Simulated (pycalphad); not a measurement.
Computed with pycalphad from the COST 507 light-alloy database (1999), at 1 atm. The database dates from 1999; later assessments differ in places, in temperatures and in the compounds included. Amounts are mole fractions of atoms. Diffusion is slow at the low end, where real alloys seldom reach equilibrium.

### Question
Give the equilibrium state of Ti-2.93Fe (at.%) at 1000 K.

### Answer
HCP_A3, fraction 0.533, with 0.07 Fe at.%; BCC_A2, fraction 0.467, with 6.2 Fe at.%.

### Question
Give the equilibrium state of Ti-2.93Fe (at.%) at 800 K.

### Answer
HCP_A3, fraction 0.942, with 0.04 Fe at.%; FETI, fraction 0.058, with 50.0 Fe at.%.

Database names, with the compositions (at.%) that they take in these runs: FETI: Ti 50 Fe 50. BCC_A2 is bcc; HCP_A3 is hcp.
